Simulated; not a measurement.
**A self-consistent single point of Y₃Tc (P1, 4 atoms in the cell) with the unnamed code**

Computed with PBE (plane waves, PAW; the unnamed code).

The input file:

Input for the unnamed code:
```yaml
crystal:
  lattice:
    - [-2.366754, 2.366754, 5.271812]
    - [2.366754, -2.366754, 5.271812]
    - [2.366754, 2.366754, -5.271812]
  atoms:
    - { symbol: Y, position: [0.497143, 0.495363, -0.005015] }
    - { symbol: Y, position: [0.750951, 0.251221, 0.498745] }
    - { symbol: Y, position: [0.254237, 0.754213, 0.508839] }
    - { symbol: Tc, position: [-0.002331, -0.000798, -0.002569] }
kpoints:
  mp_grid:
    grid: [5, 5, 7]
    shift: [0.5, 0.5, 0.5]
hamiltonian:
  xc: pbe
  pseudopotentials:
    kind: paw
scf:
  occupations:
    method: gaussian
    width: 0.05
output:
  forces: true
  eigenvalues: true
  stress: true
```

Log, with long lists cut:

```
WARN basis.ecutwfc = 500 eV, the default
WARN dft: RAYON_NUM_THREADS=1 ignored (pool sized by the plan → 1); use --threads N
Pseudopotentials: kind: paw
Pseudopotential: Y, paw, valence charge 11
Pseudopotential: Tc, paw, valence charge 15
Crystal: 4 atoms, lattice volume = 118.121 Å³
Basis set: ecut = 500 eV, 2987 PW (Γ), exchange–correlation on 96×96×96 points (8 copies of the dense FFT grid, shifted against one another)
Bands: 29, of which v1, the nominal top of the filled ones, is band 24 counted from 1 (23 counted from 0)
Symmetry: 1 space group operations
Space group: P1 (ITA 1), of the structure as read, at distance tolerance 4.9e-5 Å
k-points: 88 of 175 (time reversal used)
Initial density: superposition of atomic densities (chi_scale 0.1, normalization cell, long waves kept (reshape's long-wave potential 0.00 eV rms))
Initial wavefunctions: pseudopotential atomic-orbital guess
Eigensolver: davidson
Functional: x = pbe(κ = 0.804, μ = 0.2195149727645171), c = pbe(β = 0.06672455060314922)
SCF iter   1: F=—  HF=-16943.605139 eV  |F-HF|=—  |Δ(HF+E_count)|=         —  Δρ=8.52e-2  dr2=2.25e1  ethr=3.10e-3  ⟨swp⟩=4.5  Hψ=8835  notcnv=0
all-band conjugate gradients solve this SCF's bands
preconditioner: auto → Kerker (q_TF=auto, 2.348 Å⁻¹)
SCF iter   2: F=—  HF=-16942.390093 eV  |F-HF|=—  |Δ(HF+E_count)|=    1.22e0  Δρ=1.89e-2  dr2=5.84e-1  ethr=3.10e-3  ⟨swp⟩=2.6  Hψ=4265  notcnv=0  defer=13
SCF iter   3: F=—  HF=-16942.339609 eV  |F-HF|=—  |Δ(HF+E_count)|=   5.05e-2  Δρ=6.87e-3  dr2=9.48e-2  ethr=1.22e-3  ⟨swp⟩=2.0  Hψ=3090  notcnv=0  defer=13
SCF iter   4: F=—  HF=-16942.331904 eV  |F-HF|=—  |Δ(HF+E_count)|=   7.70e-3  Δρ=3.92e-3  dr2=2.19e-2  ethr=1.97e-4  ⟨swp⟩=2.1  Hψ=3584  notcnv=0  defer=13
SCF iter   5: F=—  HF=-16942.330259 eV  |F-HF|=—  |Δ(HF+E_count)|=   1.65e-3  Δρ=7.88e-4  dr2=1.01e-3  ethr=4.56e-5  ⟨swp⟩=1.2  Hψ=2561  notcnv=0  defer=13
SCF iter   6: F=—  HF=-16942.330261 eV  |F-HF|=—  |Δ(HF+E_count)|=   1.87e-6  Δρ=2.40e-4  dr2=9.33e-5  ethr=2.11e-6  ⟨swp⟩=2.0  Hψ=3126  notcnv=0  defer=13
SCF iter   7: F=—  HF=-16942.330208 eV  |F-HF|=—  |Δ(HF+E_count)|=   5.31e-5  Δρ=1.02e-4  dr2=1.74e-5  ethr=1.94e-7  ⟨swp⟩=1.0  Hψ=2552  notcnv=0  defer=13
SCF iter   8: F=—  HF=-16942.330206 eV  |F-HF|=—  |Δ(HF+E_count)|=   1.15e-6  Δρ=1.51e-5  dr2=3.58e-7  ethr=3.62e-8  ⟨swp⟩=1.9  Hψ=2696  notcnv=0  defer=13
SCF iter   9: F=-16942.330206 eV  HF=-16942.330206 eV  |F-HF|=2.82e-9  |Δ(HF+E_count)|=   1.50e-8  Δρ=2.88e-6  dr2=7.92e-9  ethr=2.08e-10  ⟨swp⟩=5.4  Hψ=8656  notcnv=0
SCF 1 converged in 9 iterations: F = -16942.330206 eV  dr2 = 7.92e-9
SCF converged after 9 iterations
Free energy (F): -16942.330206 eV
Harris-Foulkes:  -16942.330206 eV  (|F-HF|=2.82e-9)
Internal energy: -16942.322860 eV  (E = F + TS)
E sigma→0 (E₀):  -16942.326533 eV
Entropy (-TS):   -0.007346 eV (-1.837 meV/atom)
Fermi energy:    10.267823 eV
--- Per-component energies (eV) ---
  E_band       = -554.449538
  E_kinetic    = 1530.489522
  E_local      = -3617.466524  (includes V_loc(G=0)·N_el)
  E_nonlocal   = 435.815516
  E_hartree    = 1130.445027
  E_xc         = -753.946315
  E_vxc        = -884.586346  (∫ρ·V_xc dr)
  E_paw        = -11754.093856  (= ΣΔE_a)
  E_vpaw       = -279.589782  (= ΣTr[D̂ρ^β])
  E_aug_tail   = -0.000018  (compensation charges beyond the density's cutoff)
  E_ewald      = -3913.566212
  E_smearing   = -0.007346  (= −TS)
  E_closure    = -0.000000  (closes the sum)
  Σ components = -16942.330206   (vs F -16942.330206, Δ=0.00e0)
--- Forces (eV/Å), atoms counted from 1 ---
  atom   1  Y      0.03710480     0.03035132     0.11003574
  atom   2  Y      0.07577305     0.07660553    -0.01921283
  atom   3  Y     -0.13050193    -0.11775445    -0.01399336
  atom   4  Tc     0.01762509     0.01079867    -0.07682841
  max |Σ_I F_I| component: 1.12e-6 eV/Å
--- Stress (GPa, compression-positive) ---
       -7.673696      -0.065911       0.128982
       -0.065911      -7.364655      -0.168140
        0.128982      -0.168140      -8.200048
  P = ⅓ Tr σ = -7.7461 GPa (-77.461 kbar)
  The stress holds the Pulay correction. Without it, at fixed plane waves, as pw.x and ABINIT print it: P = -7.7485 GPa
--- Band table (eV; the first three rows and the last of 88) ---
  k-point 0: bands = ["-55.7735", "-32.5678", "-32.4917", "-32.3063", "-27.8312", "-27.7940", "-27.7870", "-12.8428", "-12.6730", "-12.6327", "-12.4828", "-12.4593", "-12.3272", "-12.2678", "-12.2153", "-12.2031", "6.0266", "8.4902", "8.9972", [...]
  k-point 1: bands = ["-55.7734", "-32.5445", "-32.5127", "-32.3077", "-27.8311", "-27.7944", "-27.7874", "-12.8955", "-12.7257", "-12.5468", "-12.5240", "-12.4367", "-12.2939", "-12.2880", "-12.2430", "-12.1838", "7.0742", "8.5655", "8.5850", [...]
  k-point 2: bands = ["-55.7734", "-32.5288", "-32.5265", "-32.3088", "-27.8311", "-27.7949", "-27.7877", "-12.9299", "-12.8702", "-12.5593", "-12.4808", "-12.3063", "-12.2813", "-12.2726", "-12.2673", "-12.1770", "8.0421", "8.1503", "8.2951", [...]
  k-point 87: bands = ["-55.7735", "-32.5778", "-32.4790", "-32.3097", "-27.8308", "-27.7942", "-27.7868", "-12.8252", "-12.8211", "-12.5311", "-12.3954", "-12.3710", "-12.3227", "-12.3204", "-12.2463", "-12.2433", "7.0141", "7.0600", "8.1060", [...]
```

The run converged in 9 iterations.

The starting cell was generated: these elements placed on a structure prototype, without a prior relaxation; it need not be a known phase or ordering of this composition. Its atoms were displaced at random. Spin polarisation is off. With a pressure of about -8 GPa the cell is away from its equilibrium volume at this level. The unnamed code's pressure includes its estimate of the finite-basis (Pulay) stress.
